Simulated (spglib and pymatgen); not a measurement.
# LiTaGeO5: one structure

The cell below is in an arbitrary setting: basis, origin, orientation and order of atoms are not standard.

```
LiTaGeO5
1.0
   -6.60742    -5.29112    -7.11822
    0.92773    -4.43458    -6.63727
   -2.41424   -10.25654    -3.21456
Ge Li O Ta
4 4 20 4
Direct
  0.38009   0.16565   0.00331
  0.38009   0.93925   0.50331
  0.87969   0.14825   0.02111
  0.87969   0.92185   0.52111
  0.87939   0.53275   0.96511
  0.38039   0.55475   0.55931
  0.38039   0.43755   0.05931
  0.87939   0.64995   0.46511
  0.37679   0.87795   0.69391
  0.88299   0.20955   0.83051
  0.87429   0.83695   0.21381
  0.38549   0.22895   0.81061
  0.07869   0.68645   0.41371
  0.38549   0.25055   0.31061
  0.68119   0.88855   0.60911
  0.18109   0.40105   0.11071
  0.68119   0.40255   0.10911
  0.07869   0.20045   0.91371
  0.18109   0.88705   0.61071
  0.37679   0.85235   0.19391
  0.88299   0.23515   0.33051
  0.57859   0.68495   0.41531
  0.88139   0.72445   0.01021
  0.87429   0.85855   0.71381
  0.37839   0.72345   0.01421
  0.57859   0.19895   0.91531
  0.37839   0.36305   0.51421
  0.88139   0.36405   0.51021
  0.38019   0.54305   0.27281
  0.87959   0.54445   0.25161
  0.38019   0.02265   0.77281
  0.87959   0.06485   0.75161
```

Find the space group, the conventional cell and the occupied Wyckoff positions.

Monoclinic, point group 2/m, Pearson symbol mP32; the primitive cell holds 32 atoms. Sites, in one of the equivalent choices of origin:

Space group P2₁/c (No. 14); a = 7.5813 Å, b = 8.0361 Å, c = 7.5352 Å, α = γ = 90.00°, β = 119.64°

| atom | site | symmetry | x | y | z |
|---|---|---|---|---|---|
| Li | 4e | 1 | 0.2505 | 0.5586 | 0.0476 |
| Ta | 4e | 1 | 0.2503 | 0.2398 | 0.2609 |
| Ge | 4e | 1 | 0.7498 | 0.1132 | 0.0087 |
| O | 4e | 1 | 0.2556 | 0.4892 | 0.3040 |
| O | 4e | 1 | 0.2469 | 0.0128 | 0.1786 |
| O | 4e | 1 | 0.0512 | 0.7570 | 0.3997 |
| O | 4e | 1 | 0.2485 | 0.3198 | 0.0005 |
| O | 4e | 1 | 0.5513 | 0.2430 | 0.3982 |

The structure is the DFT-relaxed one (GGA, GGA+U or r2SCAN) of Materials Project entry mp-560104. Worked out with spglib and pymatgen to 0.01 Å.
